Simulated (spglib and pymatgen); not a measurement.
## Yb(ErS₂)₂ in Pnma

Space group Pnma (No. 62); a = 12.887 Å, b = 3.860 Å, c = 13.044 Å, α = β = γ = 90.00°

| atom | site | symmetry | x | y | z |
|---|---|---|---|---|---|
| Yb | 4c | .m. | 0.1305 | 0.2500 | 0.4172 |
| Er | 4c | .m. | 0.1076 | 0.7500 | 0.0837 |
| Er | 4c | .m. | 0.3533 | 0.2500 | 0.2022 |
| S | 4c | .m. | 0.0293 | 0.2500 | 0.6167 |
| S | 4c | .m. | 0.2169 | 0.7500 | 0.2640 |
| S | 4c | .m. | 0.4659 | 0.2500 | 0.3822 |
| S | 4c | .m. | 0.2435 | 0.2500 | 0.0247 |

Generate every atomic position in the conventional cell.

28 atoms, in fractional coordinates:

```tsv
atom	x	y	z
Yb	0.1305	0.2500	0.4172
Yb	0.3695	0.7500	0.9172
Yb	0.6305	0.2500	0.0828
Yb	0.8695	0.7500	0.5828
Er	0.1076	0.7500	0.0837
Er	0.3924	0.2500	0.5837
Er	0.6076	0.7500	0.4163
Er	0.8924	0.2500	0.9163
Er	0.1467	0.7500	0.7022
Er	0.3533	0.2500	0.2022
Er	0.6467	0.7500	0.7978
Er	0.8533	0.2500	0.2978
S	0.0293	0.2500	0.6167
S	0.4707	0.7500	0.1167
S	0.5293	0.2500	0.8833
S	0.9707	0.7500	0.3833
S	0.2169	0.7500	0.2640
S	0.2831	0.2500	0.7640
S	0.7169	0.7500	0.2360
S	0.7831	0.2500	0.7360
S	0.0341	0.7500	0.8822
S	0.4659	0.2500	0.3822
S	0.5341	0.7500	0.6178
S	0.9659	0.2500	0.1178
S	0.2435	0.2500	0.0247
S	0.2565	0.7500	0.5247
S	0.7435	0.2500	0.4753
S	0.7565	0.7500	0.9753
```

The structure is the DFT-relaxed one (GGA, GGA+U or r2SCAN) of Materials Project entry mp-865865. By spglib and pymatgen, symprec 0.01 Å.
